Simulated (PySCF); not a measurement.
Gas-phase reaction: 2 SnS + 4 O₂ → Sn₂O₂ + 2 SO₃

Energies from PySCF (xtb for GFN2), thermal terms from the rigid-rotor harmonic-oscillator model, ideal gas at 1 bar. † marks an energy on the PBE0/def2-TZVP geometry and frequencies; other levels use their own. MP2 and CCSD(T) freeze the core. Open shells (unrestricted): O₂ (multiplicity 3); the rest are closed-shell singlets. GFN2 has no spin-polarisation term. Sn: scalar-relativistic def2 core potential, no spin-orbit coupling. Sn₂O₂: computed as isolated molecules; such fragments, hydroxides, amides, oligomers or adducts are transient or little studied in the gas. MP2 isn't extrapolated to the basis-set limit; its ΔH°(298 K) is -814.5 kJ in def2-SVP and -1340.2 kJ in def2-TZVPP. CCSD(T) isn't extrapolated to the basis-set limit; its ΔH°(298 K) is -676.0 kJ in def2-SVP and -1176.5 kJ in def2-TZVPP. The harmonic model lacks anharmonicity and excited electronic states, which grow with temperature; levels with a mode under 35 cm⁻¹ are left out. Warning, large T1 diagnostic: Sn₂O₂, SnS (CCSD(T)/def2-SVP†, CCSD(T)/def2-TZVPP†).

```
level                ΔE electronic, kJ  ΔH°(298 K), kJ  ΔS°(298 K), J/K  ΔG°(800 K), kJ
-------------------  -----------------  --------------  ---------------  --------------
BLYP/def2-TZVP†                  -1080           -1060             -480            -675
CCSD(T)/def2-SVP†                 -696            -676             -480            -292
CCSD(T)/def2-TZVPP†              -1197           -1176             -480            -792
GFN2-xTB                         -2081           -2068             -463           -1699
HF/def2-TZVP†                     -804            -783             -480            -399
MP2/def2-TZVPP†                  -1361           -1340             -480            -956
PBE/def2-SVP                      -799            -783             -471            -407
PBE0/def2-QZVP†                  -1169           -1149             -480            -765
r2SCAN/def2-TZVP†                -1186           -1165             -480            -781
LDA/def2-TZVP†                   -1408           -1387             -480           -1003
ωB97X-V/def2-TZVP†               -1177           -1157             -480            -773
```
ΔH° is lowest at GFN2-xTB and highest at CCSD(T)/def2-SVP†. No reference value is set beside these.
